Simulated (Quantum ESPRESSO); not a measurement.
# 4H-SiC(11-20), H on both faces: a series in the number of layers, part 4 of 11

Aim: how the results for 4H-SiC(11-20), H on both faces change with the number of layers.

Quantum ESPRESSO 7.5; plane-wave DFT, PBE, GBRV ultrasoft pseudopotentials.

So far. Step 2 (Variable-cell relaxation of the reference):  The last row is no step: it is a fresh SCF in the final cell with a new plane-wave basis, +0 meV from the row before. Step 4 (Relaxation with pw.x, 2 layers): The relaxation lowers the energy by 8 meV an atom.

**5. Ground state, 2 layers**

A run with the dipole correction and no field is the reference.

File m0.f0.in:

```
&control
  prefix = 'm0.f0'
  outdir = './out'
  pseudo_dir = './pseudo'
  calculation = 'scf'
  tprnfor = .true.
  tefield = .true.
  dipfield = .true.
/
&system
  ibrav = 0
  nat = 32
  ntyp = 3
  ecutwfc = 40
  ecutrho = 200
  occupations = 'smearing'
  smearing = 'fd'
  degauss = 0.002
  edir = 3
  emaxpos = 0.97
  eopreg = 0.04
  eamp = 0.0
  nbnd = 44
/
&electrons
  conv_thr = 1e-09
  mixing_beta = 0.4
  electron_maxstep = 120
  mixing_mode = 'plain'
/
ATOMIC_SPECIES
  H   1.0080  h_pbe_v1.4.uspp.F.UPF
  Si  28.0850  si_pbe_v1.uspp.F.UPF
  C   12.0110  c_pbe_v1.2.uspp.F.UPF
CELL_PARAMETERS angstrom
  5.35750969300000 0.00000000000000 0.00000000000000
  0.00000000000000 10.12656324000000 0.00000000000000
  0.00000000000000 0.00000000000000 19.93839534445025
ATOMIC_POSITIONS crystal
  H   0.875897774600 0.955708879400 0.398385970800
  H   0.460219908100 0.204718972700 0.398865581200
  H   0.790768892000 0.455708879400 0.398385970800
  H   0.206446758600 0.704718972700 0.398865581200
  H   0.907137578300 0.223359239100 0.418124069000
  H   0.239015105500 0.470636227400 0.418275328700
  H   0.759529088300 0.723359239100 0.418124069000
  H   0.427651561200 0.970636227400 0.418275328700
  Si  0.002838110400 0.000815683100 0.461448706300
  Si  0.331704524200 0.250615630900 0.461684491800
  Si  0.663828556300 0.500815683100 0.461448706300
  Si  0.334962142400 0.750615630900 0.461684491800
  C   0.004742077800 0.186157430900 0.463203377200
  C   0.337813052700 0.434907418900 0.463612226200
  C   0.661924588900 0.686157430900 0.463203377200
  C   0.328853613900 0.934907418900 0.463612226200
  Si  0.502838110400 0.000815683100 0.538551293600
  Si  0.831704524200 0.250615630900 0.538315508200
  Si  0.163828556300 0.500815683100 0.538551293600
  Si  0.834962142400 0.750615630900 0.538315508200
  C   0.504742077800 0.186157430900 0.536796622700
  C   0.837813052700 0.434907418900 0.536387773800
  C   0.161924588900 0.686157430900 0.536796622700
  C   0.828853613900 0.934907418900 0.536387773800
  H   0.407137578300 0.223359239100 0.581875930900
  H   0.739015105500 0.470636227400 0.581724671300
  H   0.259529088300 0.723359239100 0.581875931000
  H   0.927651561200 0.970636227400 0.581724671300
  H   0.375897774600 0.955708879400 0.601614029200
  H   0.960219908100 0.204718972700 0.601134418800
  H   0.290768892000 0.455708879400 0.601614029200
  H   0.706446758600 0.704718972700 0.601134418800
K_POINTS automatic
  4 2 1 0 0 0
```

Started as:

```
$ OMP_NUM_THREADS=1 mpirun -n 4 pw.x -nk 1 -in m0.f0.in > m0.f0.out
```

The program printed:

```text
[banner, memory and clock lines left out]
Program PWSCF v.7.5 starts
[citation notice left out]

[...]
bravais-lattice index     =            0
     lattice parameter (alat)  =      10.1242  a.u.
     unit-cell volume          =    7299.8149 (a.u.)^3
     number of atoms/cell      =           32
     number of atomic types    =            3
     number of electrons       =        80.00
     number of Kohn-Sham states=           44
     kinetic-energy cutoff     =      40.0000  Ry
     charge density cutoff     =     200.0000  Ry
     scf convergence threshold =      1.0E-09
     mixing beta               =       0.4000
     number of iterations used =            8  plain     mixing
     Exchange-correlation= SLA  PW   PBE  PBE
                           (   1   4   3   4   0   0   0)

[...]
PseudoPot. # 1 for H  read from file:
     ./pseudo/h_pbe_v1.4.uspp.F.UPF
     Pseudo is Ultrasoft, Zval =  1.0
     Generated by new atomic code, or converted to UPF format
     Using radial grid of  615 points,  2 beta functions with:
                l(1) =   0
                l(2) =   0
     Q(r) pseudized with  8 coefficients,  rinner =    0.700

     PseudoPot. # 2 for Si read from file:
     ./pseudo/si_pbe_v1.uspp.F.UPF
     Pseudo is Ultrasoft + core correction, Zval =  4.0
     Generated by new atomic code, or converted to UPF format
     Using radial grid of  899 points,  6 beta functions with:
                l(1) =   0
                l(2) =   0
                l(3) =   1
                l(4) =   1
                l(5) =   2
                l(6) =   2
     Q(r) pseudized with  8 coefficients,  rinner =    0.900   0.900   0.900
                                                       0.900   0.900

     PseudoPot. # 3 for C  read from file:
     ./pseudo/c_pbe_v1.2.uspp.F.UPF
     Pseudo is Ultrasoft + core correction, Zval =  4.0
     Generated by new atomic code, or converted to UPF format
     Using radial grid of  721 points,  4 beta functions with:
                l(1) =   0
                l(2) =   0
                l(3) =   1
                l(4) =   1
     Q(r) pseudized with  8 coefficients,  rinner =    1.100   1.100   1.100

     atomic species   valence    mass     pseudopotential
     H                 1.00     1.00800     H ( 1.00)
     Si                4.00    28.08500     Si( 1.00)
     C                 4.00    12.01100     C ( 1.00)

     No symmetry found

[...]
number of k points=     6  Fermi-Dirac smearing, width (Ry)=  0.0020
[...]
Dense  grid:   348579 G-vectors     FFT dimensions: (  45,  90, 180)

     Smooth grid:   249571 G-vectors     FFT dimensions: (  45,  80, 160)

     Initial potential from superposition of free atoms

     starting charge      79.9942, renormalised to      80.0000

     negative rho (up, down):  3.189E-03 0.000E+00

     Adding external electric field

     Computed dipole along edir(3) :
        Dipole               -0.0000 Ry au,         -0.0000 Debye
        Dipole field         -0.0000 Ry au,

        Potential amp.        0.0000 Ry
        Total length         36.1710 bohr

     Starting wfcs are   80 randomized atomic wfcs

     per-process dynamical memory:   125.5 Mb

     Self-consistent Calculation

     iteration #  1     ecut=    40.00 Ry     beta= 0.40
     Davidson diagonalization with overlap
     ethr =  1.00E-02,  avg # of iterations =  3.0

     negative rho (up, down):  2.856E-03 0.000E+00

     Adding external electric field

     Computed dipole along edir(3) :
        Dipole                0.0003 Ry au,          0.0006 Debye
        Dipole field          0.0000 Ry au,

        Potential amp.       -0.0000 Ry
        Total length         36.1710 bohr

     total energy              =    -186.96134094 Ry
     estimated scf accuracy    <       4.77181596 Ry

     iteration #  2     ecut=    40.00 Ry     beta= 0.40
[...]
negative rho (up, down):  3.191E-03 0.000E+00

[...]
Dipole                0.0006 Ry au,          0.0015 Debye
[...]
total energy              =    -187.61811482 Ry
     estimated scf accuracy    <       0.35543801 Ry

     iteration #  3     ecut=    40.00 Ry     beta= 0.40
[...]
negative rho (up, down):  3.739E-03 0.000E+00

[...]
Dipole               -0.0001 Ry au,         -0.0001 Debye
[...]
total energy              =    -187.61353969 Ry
     estimated scf accuracy    <       0.09529611 Ry

     iteration #  4     ecut=    40.00 Ry     beta= 0.40
[...]
negative rho (up, down):  3.884E-03 0.000E+00

[...]
Dipole                0.0003 Ry au,          0.0007 Debye
[...]
total energy              =    -187.62425779 Ry
     estimated scf accuracy    <       0.00654290 Ry

     iteration #  5     ecut=    40.00 Ry     beta= 0.40
[...]
negative rho (up, down):  3.987E-03 0.000E+00

[...]
Dipole               -0.0002 Ry au,         -0.0004 Debye
[...]
total energy              =    -187.62642004 Ry
     estimated scf accuracy    <       0.00096530 Ry

     iteration #  6     ecut=    40.00 Ry     beta= 0.40
[...]
negative rho (up, down):  4.045E-03 0.000E+00

[...]
Dipole                0.0002 Ry au,          0.0004 Debye
[...]
total energy              =    -187.62668864 Ry
     estimated scf accuracy    <       0.00004496 Ry

[...]
iteration #  9     ecut=    40.00 Ry     beta= 0.40
[...]
negative rho (up, down):  4.106E-03 0.000E+00

[...]
Dipole               -0.0001 Ry au,         -0.0002 Debye
[...]
total energy              =    -187.62671374 Ry
     estimated scf accuracy    <       0.00000036 Ry

     iteration # 10     ecut=    40.00 Ry     beta= 0.40
[...]
negative rho (up, down):  4.114E-03 0.000E+00

[...]
Dipole               -0.0000 Ry au,         -0.0000 Debye
[...]
total energy              =    -187.62671372 Ry
     estimated scf accuracy    <       0.00000014 Ry

     iteration # 11     ecut=    40.00 Ry     beta= 0.40
[...]
negative rho (up, down):  4.118E-03 0.000E+00

[...]
Dipole                0.0000 Ry au,          0.0000 Debye
[...]
total energy              =    -187.62671376 Ry
     estimated scf accuracy    <          7.0E-09 Ry

     iteration # 12     ecut=    40.00 Ry     beta= 0.40
[...]
negative rho (up, down):  4.124E-03 0.000E+00

[...]
Dipole                0.0000 Ry au,          0.0001 Debye
[...]
End of self-consistent calculation

          k = 0.0000 0.0000 0.0000 ( 31145 PWs)   bands (ev):

   -16.6650 -15.6327 -15.6004 -14.1637 -13.9384 -13.8917 -13.8744 -13.8306
   -10.3152 -10.0426  -9.9589  -9.9473  -9.1935  -8.9156  -8.6546  -8.5889
    -8.5126  -8.1844  -8.1069  -7.3551  -7.0432  -7.0201  -6.7270  -6.7149
    -6.3559  -5.7012  -5.5887  -5.3893  -5.3079  -5.2943  -5.1252  -5.1016
    -4.9653  -4.8016  -4.5984  -4.4711  -4.1759  -3.8972  -3.7168  -3.3494
     0.9517   1.6686   1.7998   2.1850

          k = 0.0000-0.2645 0.0000 ( 31226 PWs)   bands (ev):

   -16.3934 -16.3934 -14.5189 -14.5189 -14.0635 -14.0635 -13.8763 -13.8763
   -10.0003 -10.0003  -9.8229  -9.8229  -9.5134  -9.5134  -8.2977  -8.2977
    -8.2822  -8.2822  -7.5615  -7.5615  -7.4606  -7.4606  -7.0296  -7.0296
    -5.6424  -5.6424  -5.4649  -5.4649  -5.3722  -5.3722  -5.2362  -5.2362
    -4.8092  -4.8092  -4.3212  -4.3212  -4.0755  -4.0755  -3.5777  -3.5777
     1.1672   1.1672   1.7829   1.7830

[...]
the Fermi energy is    -2.3914 ev

!    total energy              =    -187.62671377 Ry
     estimated scf accuracy    <          3.3E-10 Ry
     smearing contrib. (-TS)   =      -0.00000000 Ry
     internal energy E=F+TS    =    -187.62671377 Ry

     The total energy is F=E-TS. E is the sum of the following terms:
     one-electron contribution =   -1651.02814252 Ry
     hartree contribution      =     840.91906390 Ry
     xc contribution           =     -75.85329320 Ry
     ewald contribution        =     698.33565806 Ry
     electric field correction =       0.00000000 Ry

     convergence has been achieved in  12 iterations

     negative rho (up, down):  4.124E-03 0.000E+00

     Forces acting on atoms (cartesian axes, Ry/au):

     atom    1 type  1   force =    -0.00006732   -0.00029800   -0.00042057
     atom    2 type  1   force =     0.00007087   -0.00014022   -0.00022992
     atom    3 type  1   force =     0.00006732   -0.00029800   -0.00042057
     atom    4 type  1   force =    -0.00007086   -0.00014021   -0.00022992
     atom    5 type  1   force =    -0.00026582    0.00000850   -0.00001120
     atom    6 type  1   force =    -0.00013555   -0.00001193    0.00024866
     atom    7 type  1   force =     0.00026584    0.00000851   -0.00001121
     atom    8 type  1   force =     0.00013555   -0.00001194    0.00024868
     atom    9 type  2   force =     0.00054754    0.00023904    0.00028437
     atom   10 type  2   force =    -0.00004597    0.00018059    0.00049395
     atom   11 type  2   force =    -0.00054754    0.00023904    0.00028437
     atom   12 type  2   force =     0.00004597    0.00018062    0.00049395
     atom   13 type  3   force =     0.00025993    0.00032138   -0.00018561
     atom   14 type  3   force =    -0.00024346   -0.00029865   -0.00001345
     atom   15 type  3   force =    -0.00025994    0.00032141   -0.00018561
     atom   16 type  3   force =     0.00024344   -0.00029868   -0.00001343
     atom   17 type  2   force =     0.00051669    0.00023588   -0.00028421
     atom   18 type  2   force =    -0.00000765    0.00017756   -0.00049292
     atom   19 type  2   force =    -0.00051669    0.00023591   -0.00028420
     atom   20 type  2   force =     0.00000766    0.00017759   -0.00049291
     atom   21 type  3   force =     0.00029013    0.00032334    0.00018489
     atom   22 type  3   force =    -0.00021247   -0.00029543    0.00001245
     atom   23 type  3   force =    -0.00029013    0.00032336    0.00018490
     atom   24 type  3   force =     0.00021247   -0.00029546    0.00001247
     atom   25 type  1   force =    -0.00027346    0.00000876    0.00001140
     atom   26 type  1   force =    -0.00014310   -0.00001210   -0.00024833
     atom   27 type  1   force =     0.00027347    0.00000878    0.00001140
     atom   28 type  1   force =     0.00014310   -0.00001210   -0.00024833
     atom   29 type  1   force =    -0.00006498   -0.00029797    0.00042059
     atom   30 type  1   force =     0.00006420   -0.00014079    0.00022987
     atom   31 type  1   force =     0.00006497   -0.00029798    0.00042059
     atom   32 type  1   force =    -0.00006420   -0.00014079    0.00022987

     Total force =     0.002493     Total SCF correction =     0.000012

[...]
```

It took 2.6 min on 4 MPI ranks of Arm Neoverse N1, shared host; peak memory 1.6 GiB.

Read from the output:

* Fermi energy: -2.391 eV
* dipole along the normal: 2.08e-5 e·Å
* valence top, on the run's zero: -3.349 eV
* conduction bottom, on the run's zero: 0.9517 eV
* gap by band count: 4.301 eV

**6. Electrostatic potential, 2 layers**

plot_num = 11 writes the bare and Hartree potential, from which vacuum levels or, in a crystal, the mean potential are read.

File m0.f0.pot.in:

```
&inputpp
  prefix = 'm0.f0'
  outdir = './out'
  filplot = 'm0.f0.pot.dat'
  plot_num = 11
/
```

Started as:

```
$ OMP_NUM_THREADS=1 mpirun -n 4 pp.x -in m0.f0.pot.in > m0.f0.pot.out
```

The program printed:

```text
[banner, memory and clock lines left out]
Program POST-PROC v.7.5 starts

          URL

     ./out/m0.f0.save/

     IMPORTANT: XC functional enforced from input :
     Exchange-correlation= PBE
                           (   1   4   3   4   0   0   0)
     Any further DFT definition will be discarded
     Please, verify this is what you really want

     negative rho (up, down):  4.124E-03 0.000E+00

     Adding external electric field

     Computed dipole along edir(3) :
        Dipole                0.0000 Ry au,          0.0001 Debye
        Dipole field          0.0000 Ry au,

        Potential amp.       -0.0000 Ry
        Total length         36.1710 bohr

     Calling punch_plot, plot_num =  11

     Adding external electric field

     Computed dipole along edir(3) :
        Dipole                0.0000 Ry au,          0.0001 Debye
        Dipole field          0.0000 Ry au,

        Potential amp.       -0.0000 Ry
        Total length         36.1710 bohr

     Writing data to file  m0.f0.pot.dat
     Message from routine chdens:
     namelist plot not found or invalid, exiting
```

It took 2.5 s on 4 MPI ranks; peak memory 0.31 GiB; 9.6 s of CPU time.

This step gave:

| Item | Value |
| --- | --- |
| slope of the potential above | -1.46e-5 eV/Å |
| upper vacuum line continued to the top atoms, over the valence top | 5.847 eV |
| slope of the potential below | 5.90e-6 eV/Å |
| lower vacuum line continued to the bottom atoms, over the valence top | 5.847 eV |
| vacuum level at the upper face over the valence top of the mesh | 5.847 eV |
| vacuum level at the lower face over the valence top of the mesh | 5.847 eV |

Electrostatic potential energy of an electron, with the sawtooth; zero at the highest filled level of the SCF mesh. The potential energy, planar mean by z:

z (Å), potential energy, planar mean (eV) and a bar from the least value:
```
        0        5.8 ##############################
        1        5.8 ##############################
        2        5.8 ##############################
        3        5.8 ##############################
        4        5.8 ##############################
        5        5.8 ##############################
        6        5.8 ##############################
        7        5.6 ##############################
        8        2.5 #######################
        9       -8.6 
       10       -2.4 #############
       11       -7.6 ##
       12        2.8 ########################
       13        5.7 ##############################
       14        5.8 ##############################
       15        5.8 ##############################
       16        5.8 ##############################
       17        5.8 ##############################
       18        5.8 ##############################
       19        5.8 ##############################
```

(Part 4 of 11 ends here.)

[Logs are printed without paths, hosts, clocks, repeated set-up lines and the standing remarks that a program may print on its own settings, such as how far it seeks lower states.]

[Hosts, paths, dates, database ids (printed as entryN), source tags and the programs' standing remarks are cut or masked in the printed files.]

[Maps of the electrostatic potential energy from the unnamed code leave out the sawtooth potential of an applied field or a dipole correction, so their vacuum need not be flat; planar profiles and work functions include it.]
